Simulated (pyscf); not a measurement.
Optimised with ωB97X-D3(BJ)/def2-SVP in PySCF.

**Question.** HO–SiH₂–Cl + SnH₄ -> H₃Si–Cl + HO–SnH₃
Surface: singlet. Broken: O–Si, H–Sn. Formed: H–Si, O–Sn. Give ΔE‡ and ΔE from ωB97M-D3(BJ)/def2-TZVP, relative to the separated reactants.

**Answer.** ΔE‡ = 28.8 kcal/mol, ΔE = +22.5 kcal/mol. Zero-point energy shifts the barrier by +2.1 kcal/mol. It is a four-centre exchange, with an imaginary mode of 229i cm⁻¹. On the product side the descent ends in a complex (not fully relaxed), 5.5 kcal/mol under the separated species and 10.1 kcal/mol under the saddle at ωB97X-D3(BJ)/def2-TZVP. At ωB97X-D3(BJ) the barrier from the zero used here is 25.5 kcal/mol. This is the saddle that the search found; another between the same sides may lie lower. Elements past Kr carry the def2 core potentials, without spin-orbit coupling.
